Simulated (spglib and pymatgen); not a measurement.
Ba4Cu11(Te4S)2: one structure

This cell was written in a non-standard basis with a shifted origin.

```yaml
crystal:
  lattice:
    - [-9.68495, 0.00000, 14.24103]
    - [9.68495, -4.35641, -14.24103]
    - [-0.00500, 4.35641, 14.24103]
  atoms:
    - { symbol: Ba, position: [0.18555, 0.67243, 0.30990] }
    - { symbol: Ba, position: [0.68845, 0.72323, 0.36070] }
    - { symbol: Ba, position: [0.36395, 0.35183, 0.98930] }
    - { symbol: Ba, position: [0.87075, 0.40583, 0.04330] }
    - { symbol: Cu, position: [0.93845, 0.42413, 0.56160] }
    - { symbol: Cu, position: [0.12175, 0.24193, 0.87940] }
    - { symbol: Cu, position: [0.93575, 0.82773, 0.46520] }
    - { symbol: Cu, position: [0.44565, 0.47903, 0.61650] }
    - { symbol: Cu, position: [0.01445, 0.77383, 0.91130] }
    - { symbol: Cu, position: [0.61985, 0.01133, 0.64880] }
    - { symbol: Cu, position: [0.11755, 0.65293, 0.79040] }
    - { symbol: Cu, position: [0.54095, 0.80273, 0.94020] }
    - { symbol: Cu, position: [0.43625, 0.06473, 0.70220] }
    - { symbol: Cu, position: [0.04165, 0.30323, 0.44070] }
    - { symbol: Cu, position: [0.52405, 0.28893, 0.42640] }
    - { symbol: S, position: [0.02775, 0.03813, 0.17560] }
    - { symbol: S, position: [0.52585, 0.03443, 0.17190] }
    - { symbol: Te, position: [0.62195, 0.30963, 0.94710] }
    - { symbol: Te, position: [0.43485, 0.76763, 0.40510] }
    - { symbol: Te, position: [0.93635, 0.12253, 0.76000] }
    - { symbol: Te, position: [0.33115, 0.15063, 0.28810] }
    - { symbol: Te, position: [0.82865, 0.53223, 0.66970] }
    - { symbol: Te, position: [0.22745, 0.54553, 0.68300] }
    - { symbol: Te, position: [0.11705, 0.95923, 0.59670] }
    - { symbol: Te, position: [0.72005, 0.91673, 0.05420] }
```

Question: Determine the space group and list the independent atoms.

Answer: Monoclinic, point group m, Pearson symbol mP25; the primitive cell holds 25 atoms. Sites, in one of the equivalent choices of origin:

Space group Pm (No. 6); a = 9.6799 Å, b = 4.3564 Å, c = 14.2410 Å, α = γ = 90.00°, β = 90.02°

```tsv
atom	site	symmetry	x	y	z
Ba	1b	m	0.4776	0.5000	0.3357
Ba	1b	m	0.5245	0.5000	0.6602
Ba	1b	m	0.9766	0.5000	0.1573
Ba	1b	m	0.0248	0.5000	0.8425
Cu	1b	m	0.1182	0.5000	0.4080
Cu	1b	m	0.8812	0.5000	0.5916
Cu	1b	m	0.6099	0.5000	0.0935
Cu	1b	m	0.3817	0.5000	0.9075
Cu	1a	m	0.2491	0.0000	0.4862
Cu	1a	m	0.7513	0.0000	0.5134
Cu	1a	m	0.7515	0.0000	0.0127
Cu	1a	m	0.2546	0.0000	0.9958
Cu	1a	m	0.5231	0.0000	0.9174
Cu	1a	m	0.9754	0.0000	0.4102
Cu	1a	m	0.0251	0.0000	0.5893
Te	1a	m	0.1933	0.0000	0.3004
Te	1a	m	0.8078	0.0000	0.6992
Te	1a	m	0.6864	0.0000	0.1918
Te	1a	m	0.3092	0.0000	0.8029
Te	1b	m	0.3319	0.5000	0.0888
Te	1b	m	0.6759	0.5000	0.9081
Te	1b	m	0.8225	0.5000	0.4066
Te	1b	m	0.1774	0.5000	0.5937
S	1a	m	0.5001	0.0000	0.4995
S	1a	m	0.9983	0.0000	0.9976
```

Coordinates from mp-1228217 of the Materials Project (computed, not measured). Analysis: spglib and pymatgen, 0.01 Å.
